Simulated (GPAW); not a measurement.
**S/Ir(110): work function by functional and basis**

Wanted: work functions and dipole of S/Ir(110), with the cost of each level.

Method: GPAW, PAW setups; slab in vacuum, relaxation, in the first sound run; inputs show where later runs differ, in GPAW 26.7.0.

Report form: the programs' logs are mostly left out.

### Step 1. The starting structure

The cell holds 6 atoms: 5 Ir and 1 S. Its edges and angles: a = 3.840 Å, b = 2.715 Å, c = 21.158 Å, α = 90.0°, β = 90.0°, γ = 90.0°. Vacuum lies along c.

### Step 2. Relaxation

The atoms are relaxed first, since the surface dipole, and with it the work function, follows the positions of the outer layers. The lowest 3 atoms are held at bulk positions and keep their forces.

The input, run.py:

```python
import json
import numpy as np
from ase import Atoms
from ase.constraints import FixAtoms
from ase.optimize import BFGS
from gpaw import GPAW, PW

slab = Atoms(
    ['Ir', 'Ir', 'Ir', 'Ir', 'Ir', 'S'],
    positions=[
        [0.00000, 0.00000, 7.00000],
        [1.92000, 1.35765, 8.35765],
        [0.00000, 0.00000, 9.71529],
        [1.92000, 1.35765, 11.07294],
        [0.00000, 0.00000, 12.43058],
        [1.92000, 0.00000, 14.15844]],
    cell=[[3.84, 0.0, 0.0], [0.0, 2.71529, 0.0], [0.0, 0.0, 21.15844]],
    pbc=[True, True, False])

slab.calc = GPAW(mode=PW(400), xc='PBE', kpts={'size': (8, 12, 1), 'gamma': True},
                 occupations={'name': 'fermi-dirac', 'width': 0.1}, nbands='160%',
                 convergence={'density': 1e-05}, maxiter=200,
                 poissonsolver={'dipolelayer': 'xy'},
                 symmetry={'tolerance': 1e-3, 'extra_ids': [1, 1, 1, 0, 0, 0]}, txt='slab.txt')
result = {}
slab.set_constraint(FixAtoms([0, 1, 2]))
path = []
opt = BFGS(slab, maxstep=0.2)
opt.attach(lambda: path.append((slab.get_potential_energy(), slab.positions.tolist(), slab.get_forces().tolist())))
result['relaxed'] = bool(opt.run(fmax=0.03, steps=40))
result['path'] = path
energy = slab.get_potential_energy()
fermi = slab.calc.get_fermi_level()
v = slab.calc.get_electrostatic_potential().mean((0, 1)) - fermi
n = slab.calc.get_pseudo_density().mean((0, 1))
L = slab.cell[2, 2]
z = np.arange(len(v)) * L / len(v)
low, high = slab.positions[:, 2].min(), slab.positions[:, 2].max()
below, above = np.interp([low - 4.8, high + 4.8], z, v)
slopes = [np.interp(x, z, np.gradient(v, z)) for x in (low - 4.8, high + 4.8)]
eps = np.array([[slab.calc.get_eigenvalues(k, s) for k in range(len(slab.calc.get_ibz_k_points()))]
                for s in range(slab.calc.get_number_of_spins())]) - fermi
top, bottom = eps[eps < 0].max(), eps[eps > 0].min()
dipole = slab.get_dipole_moment()[2]
print(f'energy {energy:.4f} eV, Fermi level {fermi:.4f} eV, dipole {dipole:.5f} e A')
print(f'potential 4.8 A off the faces, from the Fermi level: lower {below:.4f} eV, upper {above:.4f} eV')
print(f'slope of the potential there: lower {slopes[0]:.5f}, upper {slopes[1]:.5f} eV/A')
print(f'nearest levels on the mesh: {top:.4f} and {bottom:.4f} eV')
print('magnetic moment', round(slab.get_magnetic_moment(), 3))
result.update(energy=energy, fermi=fermi, dipole=dipole, below=below, above=above, slopes=slopes, edges=[top, bottom],
              z=z.tolist(), v=v.tolist(), n=n.tolist(), positions=slab.positions.tolist(),
              forces=slab.get_forces(apply_constraint=False).tolist(), moments=slab.get_magnetic_moments().tolist())
json.dump(result, open('result.json', 'w'))
```

On the command line:

```console
> OMP_NUM_THREADS=1 OPENBLAS_NUM_THREADS=1 python run.py
```

The job ended after 33 min (1 thread of Arm Neoverse V2, shared host; peak memory 0.36 GiB).

The steps of the relaxation:

| step | energy less that of the first step (eV) | largest force (eV/Å) |
| --- | --- | --- |
| 1 | 0.0000 | 1.5770 |
| 2 | -0.0522 | 1.4546 |
| 3 | -0.2221 | 0.5860 |
| 4 | -0.2348 | 0.2834 |
| 5 | -0.2378 | 0.2709 |
| 6 | -0.2668 | 0.1528 |
| 7 | -0.2701 | 0.0501 |
| 8 | -0.2704 | 0.0269 |

The atoms that moved most (Å):

| atom | dx | dy | dz | length |
| --- | --- | --- | --- | --- |
| S6 | 0.000 | 0.000 | -0.294 | 0.294 |
| Ir5 | 0.000 | 0.000 | 0.023 | 0.023 |

The relaxed structure:

```cif
data_structure
_symmetry_space_group_name_H-M 'P 1'
_symmetry_Int_Tables_number 1
_cell_length_a 3.8400
_cell_length_b 2.7153
_cell_length_c 21.1584
_cell_angle_alpha 90.000
_cell_angle_beta 90.000
_cell_angle_gamma 90.000
_cell_volume 220.61
loop_
_atom_site_label
_atom_site_type_symbol
_atom_site_fract_x
_atom_site_fract_y
_atom_site_fract_z
_atom_site_occupancy
Ir1 Ir 0.00000 0.00000 0.33084 1
Ir2 Ir 0.50000 0.50000 0.39500 1
Ir3 Ir 0.00000 0.00000 0.45917 1
Ir4 Ir 0.50000 0.50000 0.52338 1
Ir5 Ir 0.00000 0.00000 0.58861 1
S6 S 0.50000 0.00000 0.65529 1
```

Numbers from this step:

- dipole along the normal: -0.004565 e·Å
- levels nearest the Fermi level on the mesh: -0.002563, 0.01295 eV from the Fermi level
- upper work function: 5.176 eV
- lower work function: 5.099 eV

The electrostatic potential energy of an electron (without an applied field's), less the Fermi level, planar mean oscillates, so the rows of the table below give means over windows of 1.4 Å about each position, cut where the curve ends. Its maxima inside the range that stand out by 2 % of the span (Å: eV): 7.7: -10.2, 9.1: -10.9, 10.4: -10.8, 11.8: -10.2, 13.3: -6.48. Its minima: 7.0: -17.7, 8.3: -18.8, 9.7: -19.0, 11.1: -18.8, 12.4: -18.4, 13.8: -15.6.

Table of electrostatic potential energy of an electron (without an applied field's), less the Fermi level, planar mean by z; means over each step:

z (Å), electrostatic potential energy of an electron (without an applied field's), less the Fermi level, planar mean (eV) and a bar from the least value:
```
     0.70        5.1 ##############################
     2.10        5.1 ##############################
     3.50        5.1 ##############################
     4.90        4.8 #############################
     6.30       -4.6 ###############
     7.70      -14.4 #
     9.10      -15.0 
    10.50      -14.9 
    11.90      -14.4 #
    13.30      -11.2 ######
    14.70       -0.3 ######################
    16.10        5.1 ##############################
    17.50        5.2 ##############################
    18.90        5.2 ##############################
    20.30        5.2 ##############################
```

The pseudo valence density, planar mean oscillates, so the rows of the table below give means over windows of 1.4 Å about each position, cut where the curve ends. Its maxima inside the range that stand out by 2 % of the span (Å: e/Å³): 6.9: 1.39, 8.4: 1.48, 9.7: 1.51, 11.0: 1.48, 12.5: 1.44. Its minima: 7.8: 0.713, 9.1: 0.687, 10.4: 0.687, 11.9: 0.694.

Pseudo valence density, planar mean against z; means over each step:

z (Å), pseudo valence density, planar mean (e/Å³) and a bar:
```
     2.10       0.00 
     3.50       0.00 
     4.90       0.01 
     6.30       0.51 ##############
     7.70       1.06 ##############################
     9.10       1.07 ##############################
    10.50       1.07 ##############################
    11.90       1.03 #############################
    13.30       0.61 #################
    14.70       0.18 #####
    16.10       0.00 
    17.50       0.00
```

The relaxation lowered the energy of the cell by 0.270 eV (energies extrapolated to zero smearing; the optimiser's log prints free energies). The largest force left on a free atom is 0.027 eV/Å.

### Step 3. Plane waves, PBE

The work function is the vacuum plateau of the electrostatic potential less the Fermi level; a dipole layer lets the two faces have plateaus of their own.

This step: GPAW, PAW setups; slab in vacuum (GPAW 26.7.0).

run.py: that of step 2 with these lines changed.

```diff
@@ -3,4 +3,2 @@
 from ase import Atoms
-from ase.constraints import FixAtoms
-from ase.optimize import BFGS
 from gpaw import GPAW, PW
@@ -13,5 +11,5 @@
         [0.00000, 0.00000, 9.71529],
-        [1.92000, 1.35765, 11.07294],
-        [0.00000, 0.00000, 12.43058],
-        [1.92000, 0.00000, 14.15844]],
+        [1.92000, 1.35765, 11.07400],
+        [-0.00000, 0.00000, 12.45401],
+        [1.92000, -0.00000, 13.86494]],
     cell=[[3.84, 0.0, 0.0], [0.0, 2.71529, 0.0], [0.0, 0.0, 21.15844]],
@@ -23,10 +21,4 @@
                  poissonsolver={'dipolelayer': 'xy'},
-                 symmetry={'tolerance': 1e-3, 'extra_ids': [1, 1, 1, 0, 0, 0]}, txt='slab.txt')
+                 symmetry={'tolerance': 1e-3}, txt='slab.txt')
 result = {}
-slab.set_constraint(FixAtoms([0, 1, 2]))
-path = []
-opt = BFGS(slab, maxstep=0.2)
-opt.attach(lambda: path.append((slab.get_potential_energy(), slab.positions.tolist(), slab.get_forces().tolist())))
-result['relaxed'] = bool(opt.run(fmax=0.03, steps=40))
-result['path'] = path
 energy = slab.get_potential_energy()
```

Elapsed: 4.5 min, on 1 thread; peak memory 0.35 GiB.

Numbers from this step:

| Item | Value |
| --- | --- |
| dipole along the normal | -0.004413 e·Å |
| levels nearest the Fermi level on the mesh | -0.002519, 0.01292 eV from the Fermi level |

The electrostatic potential energy of an electron (without an applied field's), less the Fermi level, planar mean oscillates, so the rows of the table below give means over windows of 1.4 Å about each position, cut where the curve ends. Its maxima inside the range that stand out by 2 % of the span (Å: eV): 7.7: -10.2, 9.1: -10.9, 10.4: -10.8, 11.8: -10.2, 13.3: -6.48. Its minima: 7.0: -17.7, 8.3: -18.8, 9.7: -19.0, 11.1: -18.8, 12.4: -18.4, 13.8: -15.6.

Table of electrostatic potential energy of an electron (without an applied field's), less the Fermi level, planar mean by z; means over each step:

z (Å), electrostatic potential energy of an electron (without an applied field's), less the Fermi level, planar mean (eV) and a bar from the least value:
```
     0.70        5.1 ##############################
     2.10        5.1 ##############################
     3.50        5.1 ##############################
     4.90        4.8 #############################
     6.30       -4.6 ###############
     7.70      -14.4 #
     9.10      -15.0 
    10.50      -14.9 
    11.90      -14.4 #
    13.30      -11.2 ######
    14.70       -0.3 ######################
    16.10        5.1 ##############################
    17.50        5.2 ##############################
    18.90        5.2 ##############################
    20.30        5.2 ##############################
```

The pseudo valence density, planar mean oscillates, so the rows of the table below give means over windows of 1.4 Å about each position, cut where the curve ends. Its maxima inside the range that stand out by 2 % of the span (Å: e/Å³): 6.9: 1.39, 8.4: 1.48, 9.7: 1.51, 11.0: 1.48, 12.5: 1.44. Its minima: 7.8: 0.713, 9.1: 0.687, 10.4: 0.687, 11.9: 0.694.

Pseudo valence density, planar mean against z; means over each step:

z (Å), pseudo valence density, planar mean (e/Å³) and a bar:
```
     2.10       0.00 
     3.50       0.00 
     4.90       0.01 
     6.30       0.51 ##############
     7.70       1.06 ##############################
     9.10       1.07 ##############################
    10.50       1.07 ##############################
    11.90       1.03 #############################
    13.30       0.61 #################
    14.70       0.18 #####
    16.10       0.00 
    17.50       0.00
```

Force by atom:

| atom | x (eV/Å) | y (eV/Å) | z (eV/Å) | size |
| --- | --- | --- | --- | --- |
| Ir1 | 0.00 | 0.00 | 1.20 | 1.20 |
| Ir2 | 0.00 | 0.00 | -0.99 | 0.99 |
| Ir3 | 0.00 | 0.00 | -0.22 | 0.22 |
| Ir4 | 0.00 | 0.00 | 0.03 | 0.03 |
| Ir5 | 0.00 | 0.00 | -0.02 | 0.02 |
| S6 | 0.00 | 0.00 | 0.00 | 0.00 |

The potential is flat to 5.1e-4 eV/Å where it is read, so the vacuum is wide enough.

### Step 4. Self-consistent run: xc = "vdW-DF2"

The same geometry under vdW-DF2, to see how far the functional moves the levels against the vacuum (the van der Waals functionals take revPBE setups).

run.py: that of step 3 with these lines changed.

```diff
@@ -17,3 +17,3 @@
 
-slab.calc = GPAW(mode=PW(400), xc='PBE', kpts={'size': (8, 12, 1), 'gamma': True},
+slab.calc = GPAW(mode=PW(400), xc='vdW-DF2', kpts={'size': (8, 12, 1), 'gamma': True},
                  occupations={'name': 'fermi-dirac', 'width': 0.1}, nbands='160%',
```

The job ended after 4.8 min (1 thread; peak memory 0.48 GiB).

This step gave:

```
dipole along the normal                    : -0.005447 e·Å
levels nearest the Fermi level on the mesh : -0.001161, 0.005131 eV from the Fermi level
upper work function                        : 5.531 eV
lower work function                        : 5.435 eV
```

The electrostatic potential energy of an electron (without an applied field's), less the Fermi level, planar mean oscillates, so the rows of the table below give means over windows of 1.4 Å about each position, cut where the curve ends. Its maxima inside the range that stand out by 2 % of the span (Å: eV): 7.7: -10.5, 9.1: -11.2, 10.4: -11.1, 11.8: -10.5, 13.3: -6.63. Its minima: 7.0: -17.9, 8.3: -19.1, 9.7: -19.3, 11.1: -19.0, 12.4: -18.7, 13.8: -15.6.

The electrostatic potential energy of an electron (without an applied field's), less the Fermi level, planar mean by z; means over each step:

| z (Å) | electrostatic potential energy of an electron (without an applied field's), less the Fermi level, planar mean (eV) |
| --- | --- |
| 0.70 | 5.44 |
| 2.10 | 5.43 |
| 3.50 | 5.42 |
| 4.90 | 5.05 |
| 6.30 | -4.70 |
| 7.70 | -14.7 |
| 9.10 | -15.3 |
| 10.50 | -15.2 |
| 11.90 | -14.7 |
| 13.30 | -11.3 |
| 14.70 | -0.120 |
| 16.10 | 5.43 |
| 17.50 | 5.53 |
| 18.90 | 5.53 |
| 20.30 | 5.53 |

Table of pseudo valence density, planar mean by z:

| z (Å) | pseudo valence density, planar mean (e/Å³) |
| --- | --- |
| 0.00 | 0 |
| 0.65 | 0 |
| 1.08 | 0 |
| 1.73 | 3.6e-6 |
| 2.16 | 9.5e-6 |
| 2.81 | 4.5e-5 |
| 3.45 | 2.3e-4 |
| 3.89 | 6.8e-4 |
| 4.53 | 0.00328 |
| 5.18 | 0.0161 |
| 5.61 | 0.0488 |
| 6.26 | 0.290 |
| 6.69 | 0.954 |
| 7.34 | 1.01 |
| 7.99 | 0.961 |
| 8.42 | 1.48 |
| 9.07 | 0.687 |
| 9.72 | 1.51 |
| 10.15 | 0.863 |
| 10.80 | 1.14 |
| 11.23 | 1.38 |
| 11.87 | 0.694 |
| 12.52 | 1.44 |
| 12.95 | 0.680 |
| 13.60 | 0.445 |
| 14.25 | 0.347 |
| 14.68 | 0.163 |
| 15.33 | 0.0247 |
| 15.76 | 0.00664 |
| 16.41 | 9.6e-4 |
| 17.06 | 1.4e-4 |
| 17.49 | 4.2e-5 |
| 18.14 | 7.5e-6 |
| 18.78 | 0 |
| 19.22 | 0 |
| 19.86 | 0 |
| 20.29 | 0 |
| 20.94 | 0 |

Force by atom:

| atom | x (eV/Å) | y (eV/Å) | z (eV/Å) | size |
| --- | --- | --- | --- | --- |
| Ir1 | 0.00 | 0.00 | -0.51 | 0.51 |
| Ir2 | 0.00 | 0.00 | -1.48 | 1.48 |
| Ir3 | 0.00 | 0.00 | -0.20 | 0.20 |
| Ir4 | 0.00 | 0.00 | 0.27 | 0.27 |
| Ir5 | 0.00 | 0.00 | 0.71 | 0.71 |
| S6 | 0.00 | 0.00 | 1.22 | 1.22 |

The upper face's work function is 5.531 eV, against 5.176 eV in the first plane-wave PBE run at this geometry.

### Step 5. Self-consistent run: xc = "revPBE"

The same geometry under revPBE, to see how far the functional moves the levels against the vacuum.

run.py: that of step 4 with these lines changed.

```diff
@@ -17,3 +17,3 @@
 
-slab.calc = GPAW(mode=PW(400), xc='vdW-DF2', kpts={'size': (8, 12, 1), 'gamma': True},
+slab.calc = GPAW(mode=PW(400), xc='revPBE', kpts={'size': (8, 12, 1), 'gamma': True},
                  occupations={'name': 'fermi-dirac', 'width': 0.1}, nbands='160%',
```

Run time: 4.7 min. Hardware: 1 thread; peak memory 0.35 GiB.

Numbers from this step:

- dipole along the normal: -0.007289 e·Å
- levels nearest the Fermi level on the mesh: -8.33e-4, 0.01347 eV from the Fermi level
- upper work function: 5.089 eV
- lower work function: 4.961 eV

The upper face's work function is 5.089 eV, against 5.176 eV in the first plane-wave PBE run at this geometry.

### Step 6. Self-consistent run: xc = "LDA"

The same geometry under LDA, to see how far the functional moves the levels against the vacuum.

run.py: that of step 5 with these lines changed.

```diff
@@ -17,3 +17,3 @@
 
-slab.calc = GPAW(mode=PW(400), xc='revPBE', kpts={'size': (8, 12, 1), 'gamma': True},
+slab.calc = GPAW(mode=PW(400), xc='LDA', kpts={'size': (8, 12, 1), 'gamma': True},
                  occupations={'name': 'fermi-dirac', 'width': 0.1}, nbands='160%',
```

The job ended after 4.5 min (1 thread; peak memory 0.35 GiB).

Numbers from this step:

- dipole along the normal: 0.002984 e·Å
- levels nearest the Fermi level on the mesh: -0.005489, 0.007420 eV from the Fermi level
- upper work function: 5.400 eV
- lower work function: 5.451 eV

The upper face's work function is 5.400 eV, against 5.176 eV in the first plane-wave PBE run at this geometry.

### Step 7. Self-consistent run: xc = "RPBE"

The same geometry under RPBE, to see how far the functional moves the levels against the vacuum.

run.py: that of step 6 with these lines changed.

```diff
@@ -17,3 +17,3 @@
 
-slab.calc = GPAW(mode=PW(400), xc='LDA', kpts={'size': (8, 12, 1), 'gamma': True},
+slab.calc = GPAW(mode=PW(400), xc='RPBE', kpts={'size': (8, 12, 1), 'gamma': True},
                  occupations={'name': 'fermi-dirac', 'width': 0.1}, nbands='160%',
```

Run time: 4.5 min. Hardware: 1 thread; peak memory 0.35 GiB.

This step gave:

| Quantity | Value |
| --- | --- |
| dipole along the normal | -0.008587 e·Å |
| levels nearest the Fermi level on the mesh | -0.003785, 3.33e-4 eV from the Fermi level |
| upper work function | 5.094 eV |
| lower work function | 4.944 eV |

The electrostatic potential energy of an electron (without an applied field's), less the Fermi level, planar mean oscillates, so the rows of the table below give means over windows of 1.4 Å about each position, cut where the curve ends. Its maxima inside the range that stand out by 2 % of the span (Å: eV): 7.7: -10.3, 9.1: -11.0, 10.4: -10.8, 11.8: -10.3, 13.3: -6.56. Its minima: 7.0: -17.7, 8.3: -18.9, 9.7: -19.1, 11.1: -18.8, 12.4: -18.5, 13.8: -15.7.

Table of electrostatic potential energy of an electron (without an applied field's), less the Fermi level, planar mean by z; means over each step:

z (Å), electrostatic potential energy of an electron (without an applied field's), less the Fermi level, planar mean (eV) and a bar from the least value:
```
     0.70        5.0 ##############################
     2.10        4.9 ##############################
     3.50        4.9 ##############################
     4.90        4.6 #############################
     6.30       -4.7 ###############
     7.70      -14.5 #
     9.10      -15.0 
    10.50      -14.9 
    11.90      -14.5 #
    13.30      -11.3 ######
    14.70       -0.4 ######################
    16.10        5.0 ##############################
    17.50        5.1 ##############################
    18.90        5.1 ##############################
    20.30        5.1 ##############################
```

The upper face's work function is 5.094 eV, against 5.176 eV in the first plane-wave PBE run at this geometry.

### Step 8. OptPBE vdW: xc = "optPBE-vdW"

The same geometry under optPBE-vdW, to see how far the functional moves the levels against the vacuum (the van der Waals functionals take revPBE setups).

run.py: that of step 7 with these lines changed.

```diff
@@ -17,3 +17,3 @@
 
-slab.calc = GPAW(mode=PW(400), xc='RPBE', kpts={'size': (8, 12, 1), 'gamma': True},
+slab.calc = GPAW(mode=PW(400), xc='optPBE-vdW', kpts={'size': (8, 12, 1), 'gamma': True},
                  occupations={'name': 'fermi-dirac', 'width': 0.1}, nbands='160%',
```

Run time: 4.6 min. Hardware: 1 thread; peak memory 0.48 GiB.

This step gave:

```yaml
dipole_along_the_normal: -0.006578 e·Å
levels_nearest_the_fermi_level_on_the_mesh: -0.008544, 0.007981 eV from the Fermi level
upper_work_function: 5.403 eV
lower_work_function: 5.287 eV
```

The upper face's work function is 5.403 eV, against 5.176 eV in the first plane-wave PBE run at this geometry.

(Part 1 of 2 ends here.)

[Logs are printed without paths, hosts, clocks, repeated set-up lines and the standing remarks that a program may print on its own settings, such as how far it seeks lower states.]

[Hosts, paths, dates, database ids (printed as entryN), source tags and the programs' standing remarks are cut or masked in the printed files.]
